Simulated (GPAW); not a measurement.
# FeTe2Au: which magnetic order is lowest, part 2 of 2

Aim: find out whether FeTe2Au carries moments, and which collinear order costs least.

GPAW 26.7.0; PBE with U = 3.6 eV on Fe d; plane waves with GPAW's PAW setups, scalar-relativistic.

So far. Step 2 (Order 1, typed as ferro +): After 22 cycles the largest moment is only 0.097 μB.

## (3) Run 2 (antiferro q=(0,0,1/2) +-)

Another pattern of signs weighs the neighbour shells otherwise.

This order needs a doubled cell of 8 atoms. Its mesh is chosen so that both cells sample the same points.

The input, order2.py:

```python
import json
import numpy as np
from ase import Atoms
from ase.parallel import paropen, parprint
from gpaw import GPAW

atoms = Atoms(['Fe', 'Fe', 'Au', 'Au', 'Te', 'Te', 'Te', 'Te'],
    cell=[[1.719893, 0.992981, 7.013655],
         [-1.719893, 0.992981, 7.013655],
         [0.0, -3.971922, 14.02731]],
    scaled_positions=[[0.5, 0.5, 0.25],
         [0.5, 0.5, 0.75],
         [0.0, 0.0, 0.0],
         [0.0, 0.0, 0.5],
         [0.1112, 0.1112, 0.0556],
         [0.1112, 0.1112, 0.5556],
         [0.8888, 0.8888, 0.4444],
         [0.8888, 0.8888, 0.9444]],
    pbc=True,
    magmoms=[4.0, -4.0, 0.0, 0.0, 0.0, 0.0, 0.0, 0.0])
atoms.calc = GPAW(mode={'name': 'pw', 'ecut': 280.0},
    xc='PBE',
    kpts={'size': (8, 8, 4), 'gamma': True},
    occupations={'name': 'fermi-dirac', 'width': 0.02},
    convergence={'density': 0.0001, 'energy': 1e-05},
    maxiter=200,
    setups={'Fe': ':d,3.6'},
    symmetry={'tolerance': 1e-4},
    txt='order2.txt')
e = atoms.get_potential_energy(force_consistent=True)
res = {'free_energy': e, 'energy_sigma0': atoms.get_potential_energy(), 'fermi_energy': atoms.calc.get_fermi_level()}
res['moments'] = atoms.get_magnetic_moments().tolist()
res['total'] = atoms.get_magnetic_moment()
parprint('site moments (muB):', np.round(res['moments'], 3))
parprint(f"total moment: {res['total']:.3f} muB")
parprint(f'free energy: {e:.6f} eV')
atoms.calc.write('order2.gpw')
with paropen('results.json', 'w') as f:
    json.dump(res, f)
```

Run with:

```bash
$ OMP_NUM_THREADS=1 mpirun -n 2 gpaw python order2.py > order2.log
```

Numbers of over 12 decimals in the logs are rounded to 6 here.

Output:

```text
UserWarning: The angles between your unit-cell vectors are 27.3, 27.3 and 27.3 degrees.  Results may be wrong!  Please Niggli-reduce your unit-cell so that the angles are closer to 90 degrees:

  from ase.build import niggli_reduce
  niggli_reduce(atoms)

UserWarning: The angles between your unit-cell vectors are 27.3, 27.3 and 27.3 degrees.  Results may be wrong!  Please Niggli-reduce your unit-cell so that the angles are closer to 90 degrees:

  from ase.build import niggli_reduce
  niggli_reduce(atoms)

site moments (muB): [ 0.125 -0.125  0.     0.    -0.     0.    -0.     0.   ]
total moment: 0.000 muB
free energy: -22.576920 eV

--- order2.txt ---
Input parameters:
  mode=PW(ecut=280.0),
  convergence={'density': 0.0001, 'energy': 1e-05},
  kpts=MonkhorstPack(size=(8, 8, 4), gamma=True),
  maxiter=200,
  occupations=Occupations(name='fermi-dirac', width=0.02),
  setups={'Fe': ':d,3.6'},
  symmetry=Symmetry(tolerance=0.0001),
  xc=XC(name='PBE')

Diagonalizing LCAO Hamiltonian
Converting LCAO to pw mode

       Te

         Te

       Fe

         Fe

       Te

       Au

         Te

         Au

Atoms  # Å, Bohr magnetons
|   | symbol |         x |         y |         z |    initial magnetic moments |
|---|--------|-----------|-----------|-----------|-----------------------------|
| 0 |     Fe |  0.000000 |  0.000000 | 10.520482 | ( 0.0000,  0.0000,  4.0000) |
| 1 |     Fe |  0.000000 | -1.985961 | 17.534137 | ( 0.0000,  0.0000, -4.0000) |
| 2 |     Au |  0.000000 |  0.000000 |  0.000000 | ( 0.0000,  0.0000,  0.0000) |
| 3 |     Au |  0.000000 | -1.985961 |  7.013655 | ( 0.0000,  0.0000,  0.0000) |
| 4 |     Te | -0.000000 |  0.000000 |  2.339755 | ( 0.0000,  0.0000,  0.0000) |
| 5 |     Te | -0.000000 | -1.985961 |  9.353410 | ( 0.0000,  0.0000,  0.0000) |
| 6 |     Te | -0.000000 |  0.000001 | 18.701210 | ( 0.0000,  0.0000,  0.0000) |
| 7 |     Te | -0.000000 | -1.985960 | 25.714865 | ( 0.0000,  0.0000,  0.0000) |

Unit cell  # Å
| periodic |         x |         y |         z |   lengths |    angles |
|----------|-----------|-----------|-----------|-----------|-----------|
|      yes |  1.719893 |  0.992981 |  7.013655 |  7.289403 | 27.294583 |
|      yes | -1.719893 |  0.992981 |  7.013655 |  7.289403 | 27.294583 |
|      yes |  0.000000 | -3.971922 | 14.027310 | 14.578806 | 27.294583 |

Number of symmetries: 2

BZ-sampling:
  Number of BZ points: 256
  Number of IBZ points: 78

  Monkhorst-Pack size: [8, 8, 4]
  Monkhorst-Pack shift: [0.0625, 0.0625, 0.125]

Plane wave coefficients: 1551
Cutoff: 280.0 eV

Spin-components: 2 (collinear spins)
Bands:           42
Projectors:      44
Spin-degeneracy: 1
Datatype:        complex128

Parallelization:
  kpt:    2
  domain: 1
  band:   1

Density:
  Valence electrons: 62.0
  Components: 2
  Grid points: [30 30 60]
  Charge: 0.0  # |e|

Potential:
  Grid points: [30 30 60]

[... setups left out ...]
Reference energy: -1841598.185154  # eV

eigensolver:
  PPCG
  Converge bands: occupied
  niter=2

density mixing:
  MSR1-Mixer
  Pratt-step length: 0.05
  Maximum mixing coefficient: 0.75
  Old densities: 10
  SVD Regularization: 0.005
  Good broyden scale: 1.0
  Trust region scale: 1.0
  Backstep threshold: 4.0
  History deletion threshold: 6.0
  Fourier metric: weight=20.0, sigma=0.015

occupation numbers:
  Fermi-Dirac:
    width: 0.0200  # eV

poisson solver:
  ecut: 2240.0  # eV

xc functional:
  name: PBE with 2 nearest neighbor stencil

convergence criteria:
- Maximum integral of absolute [dens]ity change: 0.0001 electrons / valence electron
- Maximum [total energy] change in last 3 cyles: 1e-05 eV / valence electron
- Maximum integral of absolute [eigenst]ate change: 4e-08 eV^2 / valence electron
maximum number of iterations: 200

SCF iterations
|iter     |      energy | eigst |  dens |  magmom |
|---------|-------------|-------|-------|---------|
|iter:   1|       0s |  -24.888046 | +0.53 |       |  +0.0000|
|iter:   2|      53s |  -20.455933 | -0.90 | -0.62 |  -0.0000|
|iter:   3|     107s |  -19.759246 | -1.56 | -0.80 |  -0.0000|
|iter:   4|     164s |  -20.121068 | -1.69 | -0.96 |  +0.0000|
|iter:   5|     217s |  -20.761905 | -2.02 | -1.16 |  -0.0000|
|iter:   6|     271s |  -21.426009 | -1.91 | -1.37 |  +0.0000|
|iter:   7|     324s |  -22.070221 | -1.74 | -1.63 |  -0.0000|
|iter:   8|     381s |  -22.409647 | -1.60 | -1.50 |  +0.0000|
|iter:   9|     436s |  -22.532719 | -2.10 | -1.51 |  -0.0000|
|iter:  10|     489s |  -22.547346 | -2.57 | -1.89 |  +0.0000|
|iter:  11|     542s |  -22.566878 | -2.74 | -2.24 |  -0.0000|
|iter:  12|     596s |  -22.570980 | -3.28 | -2.37 |  +0.0000|
|iter:  13|     648s |  -22.573509 | -4.23 | -2.81 |  -0.0000|
|iter:  14|     704s |  -22.574350 | -4.53 | -3.22 |  +0.0003|
|iter:  15|     757s |  -22.574297 | -5.34 | -3.26 |  -0.0000|
|iter:  16|     810s |  -22.574400c| -5.32 | -3.47 |  +0.0001|
|iter:  17|     865s |  -22.574459c| -5.32 | -3.54 |  -0.0000|
|iter:  18|     918s |  -22.574500c| -5.44 | -3.59 |  +0.0000|
|iter:  19|     972s |  -22.574557c| -5.45 | -3.72 |  +0.0000|
|iter:  20|    1025s |  -22.574578c| -5.89 | -4.06c|  +0.0000|
|iter:  21|    1079s |  -22.574559c| -5.65 | -4.26c|  +0.0000|
|iter:  22|    1131s |  -22.574557c| -6.84 | -4.59c|  +0.0000|
|iter:  23|    1184s |  -22.574553c| -7.38 | -4.89c|  +0.0000|
|iter:  24|    1238s |  -22.574549c| -7.82c| -4.98c|  +0.0000|

Converged in 24 steps
Energy contributions relative to reference atoms: (reference = -1841598.185154)

Energy contributions:
  Kinetic:         275.168594
  Coulomb:        -230.562952
  Zero:              0.718392
  External:          0.000000
  Xc:              -67.896212
  Entropy:          -0.004742
  Spinorbit:         0.000000
  ----------------------------
  Free energy:     -22.576920
  Extrapolated:    -22.574549

dipole moment: (-0.000000, 0.000142, -146.103366)  # |e|*Ang

Total magnetic moment: (0.000000, 0.000000, 0.000007)

Local magnetic moments
|        x |        y |         z |
|----------|----------|-----------|
| 0.000000 | 0.000000 |  0.124566 |  # Fe   0
| 0.000000 | 0.000000 | -0.124559 |  # Fe   1
| 0.000000 | 0.000000 |  0.000000 |  # Au   2
| 0.000000 | 0.000000 |  0.000000 |  # Au   3
| 0.000000 | 0.000000 | -0.000052 |  # Te   4
| 0.000000 | 0.000000 |  0.000053 |  # Te   5
| 0.000000 | 0.000000 | -0.000052 |  # Te   6
| 0.000000 | 0.000000 |  0.000053 |  # Te   7

Fermi level: 10.493
Eigenvalues  # (at kpt = [0.000, 0.000, 0.000])
| band index |      eig [eV] | occ [0-1] |      eig [eV] | occ [0-1] |
|------------|---------------|-----------|---------------|-----------|
|          0 |        -5.132 |     1.000 |        -5.132 |     1.000 |
|        ... |               |           |               |           |
|         22 |         8.790 |     1.000 |         8.790 |     1.000 |
|         23 |         9.118 |     1.000 |         9.118 |     1.000 |
|         24 |         9.126 |     1.000 |         9.126 |     1.000 |
|         25 |         9.154 |     1.000 |         9.154 |     1.000 |
|         26 |         9.215 |     1.000 |         9.215 |     1.000 |
|         27 |         9.296 |     1.000 |         9.296 |     1.000 |
|         28 |         9.471 |     1.000 |         9.471 |     1.000 |
|         29 |        10.007 |     1.000 |        10.007 |     1.000 |
|         30 |        11.215 |     0.000 |        11.215 |     0.000 |
|         31 |        11.966 |     0.000 |        11.966 |     0.000 |
|         32 |        11.966 |     0.000 |        11.966 |     0.000 |
|         33 |        14.038 |     0.000 |        14.038 |     0.000 |
|         34 |        14.467 |     0.000 |        14.467 |     0.000 |
|         35 |        14.928 |     0.000 |        14.928 |     0.000 |
|         36 |        15.423 |     0.000 |        15.423 |     0.000 |
|         37 |        15.434 |     0.000 |        15.434 |     0.000 |
|        ... |               |           |               |           |
|         41 |        16.868 |     0.000 |        16.868 |     0.000 |

No gap
No difference between direct/indirect transitions
```

Wall time 22 min (2 MPI ranks of Arm Neoverse N1, shared host); peak memory 0.79 GiB.

Spin moment in the augmentation sphere by atom:

```tsv
atom	spin moment in the augmentation sphere (μB)
Fe1	0.125
Fe2	-0.125
Au3	0.000
Au4	0.000
Te5	0.000
Te6	0.000
Te7	0.000
Te8	0.000
```

Read from the output:

```
magnetization : 0 μB
final state   : weakly magnetic
```

It lies 0.264 meV a seeded atom under the first start.

## (4) Order 3, typed as no spin polarisation

A run without seeds gives the energy of the state without moments.

The input, nospin.py:

```python
import json
import numpy as np
from ase import Atoms
from ase.parallel import paropen, parprint
from gpaw import GPAW

atoms = Atoms(['Fe', 'Au', 'Te', 'Te'],
    cell=[[1.719893, 0.992981, 7.013655],
         [-1.719893, 0.992981, 7.013655],
         [0.0, -1.985961, 7.013655]],
    scaled_positions=[[0.5, 0.5, 0.5],
         [0.0, 0.0, 0.0],
         [0.1112, 0.1112, 0.1112],
         [0.8888, 0.8888, 0.8888]],
    pbc=True)
atoms.calc = GPAW(mode={'name': 'pw', 'ecut': 280.0},
    xc='PBE',
    kpts={'size': (8, 8, 8), 'gamma': True},
    occupations={'name': 'fermi-dirac', 'width': 0.02},
    convergence={'density': 0.0001, 'energy': 1e-05},
    maxiter=200,
    setups={'Fe': ':d,3.6'},
    symmetry={'tolerance': 1e-4},
    txt='nospin.txt')
e = atoms.get_potential_energy(force_consistent=True)
res = {'free_energy': e, 'energy_sigma0': atoms.get_potential_energy(), 'fermi_energy': atoms.calc.get_fermi_level()}
parprint(f'free energy: {e:.6f} eV')
atoms.calc.write('nospin.gpw')
with paropen('results.json', 'w') as f:
    json.dump(res, f)
```

Run with:

```bash
$ OMP_NUM_THREADS=1 mpirun -n 2 gpaw python nospin.py > nospin.log
```

Output:

```text
UserWarning: The angles between your unit-cell vectors are 27.3, 27.3 and 27.3 degrees.  Results may be wrong!  Please Niggli-reduce your unit-cell so that the angles are closer to 90 degrees:

  from ase.build import niggli_reduce
  niggli_reduce(atoms)

[...]
|          0 |        -5.131 |     2.000 |
|        ... |               |           |
|          6 |         6.640 |     2.000 |
|          7 |         6.640 |     2.000 |
|          8 |         7.087 |     2.000 |
|          9 |         7.087 |     2.000 |
[...]
|         19 |        15.446 |     0.000 |
|         20 |        18.065 |     0.000 |
|         21 |        18.065 |     0.000 |
|         22 |        20.585 |     0.000 |

No gap
No difference between direct/indirect transitions

[key lines of the parts left out:]
Free energy:     -11.287876
Converged in 12 steps
dipole moment: (0.000000, -0.000003, -73.049734)  # |e|*Ang
Fermi level: 10.480
```

It took 83 s on 2 MPI ranks; peak memory 0.43 GiB; 2.8 min of CPU time.

Read from the output:

```yaml
final_state: non-magnetic (no spin polarisation)
```

It lies 0.320 meV a seeded atom over the first start.

## (5) Another try

An input with a fault is tried, to see how the program answers.

The input, run.py:

```python
import json
import numpy as np
from ase import Atoms
from ase.parallel import paropen, parprint
from gpaw import GPAW

atoms = Atoms(['Fe', 'Au', 'Te', 'Te'],
    cell=[[1.719893, 0.992981, 7.013655],
         [-1.719893, 0.992981, 7.013655],
         [0.0, -1.985961, 7.013655]],
    scaled_positions=[[0.5, 0.5, 0.5],
         [0.0, 0.0, 0.0],
         [0.1112, 0.1112, 0.1112],
         [0.8888, 0.8888, 0.8888]],
    pbc=True,
    magmoms=[4.0, 0.0, 0.0, 0.0])
atoms.set_cell(atoms.cell * 0.75, scale_atoms=True)
atoms.calc = GPAW(mode={'name': 'pw', 'ecut': 280.0},
    xc='PBE',
    kpts={'size': (8, 8, 8), 'gamma': True},
    occupations={'name': 'fermi-dirac', 'width': 0.02},
    convergence={'density': 0.0001, 'energy': 1e-05},
    maxiter=60,
    setups={'Fe': ':d,3.6'},
    symmetry={'tolerance': 1e-4},
    txt='run.txt')
e = atoms.get_potential_energy(force_consistent=True)
res = {'free_energy': e, 'energy_sigma0': atoms.get_potential_energy(), 'fermi_energy': atoms.calc.get_fermi_level()}
res['moments'] = atoms.get_magnetic_moments().tolist()
res['total'] = atoms.get_magnetic_moment()
parprint('site moments (muB):', np.round(res['moments'], 3))
parprint(f"total moment: {res['total']:.3f} muB")
parprint(f'free energy: {e:.6f} eV')
atoms.calc.write('run.gpw')
with paropen('results.json', 'w') as f:
    json.dump(res, f)
```

Run with:

```bash
$ OMP_NUM_THREADS=1 mpirun -n 2 gpaw python run.py > run.log
```

Output:

```text
UserWarning: The angles between your unit-cell vectors are 27.3, 27.3 and 27.3 degrees.  Results may be wrong!  Please Niggli-reduce your unit-cell so that the angles are closer to 90 degrees:

  from ase.build import niggli_reduce
  niggli_reduce(atoms)

UserWarning: The angles between your unit-cell vectors are 27.3, 27.3 and 27.3 degrees.  Results may be wrong!  Please Niggli-reduce your unit-cell so that the angles are closer to 90 degrees:

  from ase.build import niggli_reduce
  niggli_reduce(atoms)

site moments (muB): [-0.  0. -0. -0.]
total moment: -0.000 muB
free energy: 82.922893 eV

--- run.txt ---
Input parameters:
  mode=PW(ecut=280.0),
  convergence={'density': 0.0001, 'energy': 1e-05},
  kpts=MonkhorstPack(size=(8, 8, 8), gamma=True),
  maxiter=60,
  occupations=Occupations(name='fermi-dirac', width=0.02),
  setups={'Fe': ':d,3.6'},
  symmetry=Symmetry(tolerance=0.0001),
  xc=XC(name='PBE')

Diagonalizing LCAO Hamiltonian
Converting LCAO to pw mode

       Te

       Fe

       Te

       Au

Atoms  # Å, Bohr magnetons
|   | symbol |         x |        y |         z |    initial magnetic moments |
|---|--------|-----------|----------|-----------|-----------------------------|
| 0 |     Fe |  0.000000 | 0.000000 |  7.890362 | ( 0.0000,  0.0000,  4.0000) |
| 1 |     Au |  0.000000 | 0.000000 |  0.000000 | ( 0.0000,  0.0000,  0.0000) |
| 2 |     Te | -0.000000 | 0.000000 |  1.754816 | ( 0.0000,  0.0000,  0.0000) |
| 3 |     Te | -0.000000 | 0.000001 | 14.025907 | ( 0.0000,  0.0000,  0.0000) |

Number of symmetries: 12

BZ-sampling:
  Number of BZ points: 512
  Number of IBZ points: 65

  Monkhorst-Pack size: [8, 8, 8]
  Monkhorst-Pack shift: [0.0625, 0.0625, 0.0625]

Plane wave coefficients: 339
Cutoff: 280.0 eV

Spin-components: 2 (collinear spins)
Bands:           25
Projectors:      22
Spin-degeneracy: 1
Datatype:        complex128

Parallelization:
  kpt:    2
  domain: 1
  band:   1

Density:
  Valence electrons: 31.0
  Components: 2
  Grid points: [24 24 24]
  Charge: 0.0  # |e|

Potential:
  Grid points: [24 24 24]

[... setups left out ...]
Reference energy: -920799.092577  # eV

convergence criteria:
- Maximum integral of absolute [dens]ity change: 0.0001 electrons / valence electron
- Maximum [total energy] change in last 3 cyles: 1e-05 eV / valence electron
- Maximum integral of absolute [eigenst]ate change: 4e-08 eV^2 / valence electron
maximum number of iterations: 60

SCF iterations
|iter     |      energy | eigst |  dens |  magmom |
|---------|-------------|-------|-------|---------|
|iter:   1|       0s |   69.779342 | +0.86 |       |  +4.0031|
|iter:   2|       6s |   78.095981 | -0.80 | -0.54 |  +3.8329|
|iter:   3|      13s |   84.916561 | -0.43 | -0.62 |  +2.6188|
|iter:   4|      20s |   83.966395 | -1.07 | -0.95 |  +1.5807|
|iter:   5|      27s |   82.932966 | -1.07 | -1.16 |  +0.1546|
|iter:   6|      34s |   82.912122 | -2.46 | -1.65 |  -0.1116|
|iter:   7|      41s |   82.922991 | -3.19 | -2.06 |  -0.0208|
|iter:   8|      48s |   82.922996 | -4.41 | -2.61 |  -0.0087|
|iter:   9|      55s |   82.922938c| -5.53 | -3.18 |  -0.0024|
|iter:  10|      62s |   82.922932c| -6.32 | -3.68 |  -0.0001|
|iter:  11|      68s |   82.922932c| -7.91c| -4.42c|  -0.0000|

Converged in 11 steps
Energy contributions relative to reference atoms: (reference = -920799.092577)

Energy contributions:
  Kinetic:        1299.724366
  Coulomb:       -1063.427672
  Zero:             -7.759501
  External:          0.000000
  Xc:             -145.614222
  Entropy:          -0.000079
  Spinorbit:         0.000000
  ----------------------------
  Free energy:      82.922893
  Extrapolated:     82.922932

dipole moment: (-0.000000, -0.000003, -53.622844)  # |e|*Ang

Total magnetic moment: (0.000000, 0.000000, -0.000002)

Local magnetic moments
|        x |        y |         z |
|----------|----------|-----------|
| 0.000000 | 0.000000 | -0.000079 |  # Fe   0
| 0.000000 | 0.000000 |  0.000008 |  # Au   1
| 0.000000 | 0.000000 | -0.000013 |  # Te   2
| 0.000000 | 0.000000 | -0.000013 |  # Te   3

Fermi level: 33.297
Eigenvalues  # (at kpt = [0.000, 0.000, 0.000])
| band index |      eig [eV] | occ [0-1] |      eig [eV] | occ [0-1] |
|------------|---------------|-----------|---------------|-----------|
|          0 |         5.216 |     1.000 |         5.216 |     1.000 |
|        ... |               |           |               |           |
|          6 |        21.619 |     1.000 |        21.619 |     1.000 |
|          7 |        21.619 |     1.000 |        21.619 |     1.000 |
|          8 |        22.414 |     1.000 |        22.414 |     1.000 |
|          9 |        22.414 |     1.000 |        22.414 |     1.000 |
|         10 |        25.378 |     1.000 |        25.378 |     1.000 |
|         11 |        25.378 |     1.000 |        25.378 |     1.000 |
|         12 |        25.578 |     1.000 |        25.578 |     1.000 |
[...]
|         18 |        42.350 |     0.000 |        42.350 |     0.000 |
|         19 |        42.350 |     0.000 |        42.350 |     0.000 |
|         20 |        42.476 |     0.000 |        42.476 |     0.000 |
|         21 |        43.744 |     0.000 |        43.744 |     0.000 |
|        ... |               |           |               |           |
|         24 |        47.045 |     0.000 |        47.045 |     0.000 |

No gap
No difference between direct/indirect transitions
```

It took 89 s on 2 MPI ranks; peak memory 0.42 GiB.

Convergence was reached, yet the input spoils the result.

The fault in the input: a cell far too small.

The largest moment is 0 μB against 0.0974 μB in the first run, and the free energy lies +94.2 eV from it.

The atoms are pressed together until their spheres overlap.

## (6) Energies of the orders

These are free energies at a smearing of 0.02 eV, so its entropy term is in the differences. They are divided by the number of seeded atoms, so that cells of unlike size compare. Wavevectors q in the names are fractions of the reciprocal vectors of the first run's cell.

Orders:

```tsv
start	final state	typed order kept	energy over the lowest (meV a seeded atom)	largest site moment (μB)	net moment (μB a primitive cell)	mesh matched	CPU time (s)
ferro +	weakly magnetic	yes	0.264	0.09737	0.1209	yes	616.9
antiferro q=(0,0,1/2) +-	weakly magnetic	yes	0	0.1246	0	yes	2647
no spin polarisation	non-magnetic	-	0.5839	0	0	yes	166
```

## (7) Summary of results

```yaml
lowest_state_found: weakly magnetic (typed antiferro q=(0,0,1/2) +-)
largest_site_moment: 0.125 μB
next_state: weakly magnetic, 0.264 meV a seeded atom higher
run_without_spin_seeds_over_the_lowest: 0.584 meV a seeded atom
```

**Reading.** The lowest state found is weakly magnetic, reached from the start antiferro q=(0,0,1/2) +-, with moments up to 0.125 μB. The two lowest states lie so close that the mesh, the functional or spin–orbit coupling could swap them. Spin polarisation gains little. Under a U a spinless open shell is left with part-filled orbitals, which the U penalises, so its energy is no clean measure of what the moments gain. Only 3 starts are shown; other collinear patterns, canted and longer-period orders are not.

[Logs and program files are shortened in this print: banners, set-up blocks, solver, clock and traceback lines can be left out without a mark of their own.]

[Logs are printed without paths, hosts, clocks, repeated set-up lines and the standing remarks that a program may print on its own settings, such as how far it seeks lower states.]

[Hosts, paths, dates, database ids (printed as entryN), source tags and the programs' standing remarks are cut or masked in the printed files.]

[Where a cell is said to come from a database of computed structures, the database is the Materials Project.]
